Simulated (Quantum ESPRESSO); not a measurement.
**Quadrupole interaction in Cs2KInBr6**

```yaml
crystal:
  lattice:
    - [0.00000, 5.88626, 5.88626]
    - [5.88626, 0.00000, 5.88626]
    - [5.88626, 5.88626, 0.00000]
  atoms:
    - { symbol: K, position: [0.50000, 0.50000, 0.50000] }
    - { symbol: Cs, position: [0.75000, 0.75000, 0.75000] }
    - { symbol: Cs, position: [0.25000, 0.25000, 0.25000] }
    - { symbol: In, position: [0.00000, 0.00000, 0.00000] }
    - { symbol: Br, position: [0.76955, 0.23045, 0.23045] }
    - { symbol: Br, position: [0.23045, 0.76955, 0.76955] }
    - { symbol: Br, position: [0.23045, 0.76955, 0.23045] }
    - { symbol: Br, position: [0.76955, 0.23045, 0.76955] }
    - { symbol: Br, position: [0.23045, 0.23045, 0.76955] }
    - { symbol: Br, position: [0.76955, 0.76955, 0.23045] }
```
The geometry is a computed Materials Project entry, not a measured one. It is Cs2KInBr6 in Fm-3m; whether this form has been observed was not checked. Stability against distortions was not tested.

Principal values are ordered |Vxx| ≤ |Vyy| ≤ |Vzz|, η = (Vxx − Vyy)/Vzz, and C_Q = eQVzz/h is given by its size. Cores are frozen. Against all-electron runs on small test molecules, this scheme's |Vzz| missed by −5 % on Br.

Quadrupole moments taken as inputs (sizes, barn, from the tables of PySCF and pymatgen): ³⁹K 0.0585, ¹³³Cs 0.00343, ¹¹⁵In 0.77, ⁷⁹Br 0.313.

**Question.** What do the calculations give at each independent site (field gradients by the PAW reconstruction of the field gradient on a scalar-relativistic PBE ground state (a modified build of Quantum ESPRESSO, JTH datasets), 20 Ha, k-mesh 4×4×4 through Γ)?

**Answer.** 
```
site                          site symmetry  Vzz (10²¹ V/m²)   η_Q  ∣C_Q∣ (MHz)
----------------------------  -------------  ---------------  ----  -----------
K (atom 1)                             m-3m                0     –      0 (³⁹K)
Cs (atoms 2, 3)                        -43m                0     –    0 (¹³³Cs)
In (atom 4)                            m-3m                0     –    0 (¹¹⁵In)
Br (atoms 5, 6, 7, 8, 9, 10)            4mm            25.59  0.00   194 (⁷⁹Br)
```
